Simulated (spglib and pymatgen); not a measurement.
**Sr2HfO4: a form to analyse**

A powder of Sr₂HfO₄ is tetragonal.

Simulated powder pattern, Ag Kα, λ = 0.560885 Å (kinematic, ideal powder, no thermal factors, no anomalous dispersion; the 18 strongest lines at most, above 1 %, up to 2θ = 30°):

```json
[
 {"2θ (°)": "5.04", "I/Imax (%)": "33"},
 {"2θ (°)": "8.28", "I/Imax (%)": "16"},
 {"2θ (°)": "10.94", "I/Imax (%)": "100"},
 {"2θ (°)": "11.16", "I/Imax (%)": "63"},
 {"2θ (°)": "14.91", "I/Imax (%)": "21"},
 {"2θ (°)": "15.17", "I/Imax (%)": "16"},
 {"2θ (°)": "15.81", "I/Imax (%)": "35"},
 {"2θ (°)": "18.87", "I/Imax (%)": "24"},
 {"2θ (°)": "19.26", "I/Imax (%)": "47"},
 {"2θ (°)": "21.80", "I/Imax (%)": "14"},
 {"2θ (°)": "21.98", "I/Imax (%)": "21"},
 {"2θ (°)": "22.43", "I/Imax (%)": "12"},
 {"2θ (°)": "25.02", "I/Imax (%)": "11"},
 {"2θ (°)": "25.12", "I/Imax (%)": "14"},
 {"2θ (°)": "27.19", "I/Imax (%)": "11"},
 {"2θ (°)": "29.04", "I/Imax (%)": "7.9"},
 {"2θ (°)": "29.47", "I/Imax (%)": "13"},
 {"2θ (°)": "29.73", "I/Imax (%)": "13"}
]
```

### Question
What lattice and cell parameters give these lines?

### Answer
Centring I, a = b = 4.0785 Å, c = 12.7458 Å, α = β = γ = 90.00°. Lines: 5.04° (002), 8.28° (101), 10.94° (103), 11.16° (110), 14.91° (105), 15.17° (006), 15.81° (200), 18.87° (116), 19.26° (213), 21.80° (215), 21.98° (206), 22.43° (220), 25.02° (303), 25.12° (310), 27.19° (226), 29.04° (219), 29.47° (316), 29.73° (323). The structure behind the pattern has space group I4/mmm (No. 139); the lines alone need not fix it.

Coordinates from mp-768305 of the Materials Project (computed, not measured). Worked out with spglib and pymatgen to 0.01 Å.
